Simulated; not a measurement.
Species: C4H5FO, charge 0, multiplicity 1. 
Coordinates optimised at B3LYP-D3(BJ)/def2-TZVP:
SMILES: O1CC=C(F)C1
```xyz
11

F      2.0023     0.5630     0.2072
C      0.7014     0.2776     0.0866
C     -0.3197     1.1085     0.1760
C     -1.5736     0.3149    -0.0307
O     -1.1413    -1.0417    -0.2438
C      0.2770    -1.1300    -0.1820
H     -0.2821     2.1699     0.3631
H     -2.1457     0.6494    -0.9038
H     -2.2405     0.3454     0.8386
H      0.6814    -1.5096    -1.1285
H      0.5864    -1.8142     0.6177
```
Charge 0, spin multiplicity 1.

Parts of the frozen-core correlation energy in STO-3G (hartree). Frozen orbitals: 6; correlated occupied orbitals by spin: 17 and 17; virtual: 12 and 12. No spin-orbit coupling. No relativistic terms. The restricted reference is unstable.

```json
[
 {"term": "reference (HF)", "value": "-324.38310"},
 {"term": "MP2 opposite-spin", "value": "-0.22352"},
 {"term": "MP2 same-spin", "value": "-0.04142"},
 {"term": "CCSD correlation", "value": "-0.33476"},
 {"term": "(T)", "value": "-0.00567"},
 {"term": "T1 diagnostic", "value": "0.008"},
 {"term": "largest doubles amplitude", "value": "0.140"}
]
```
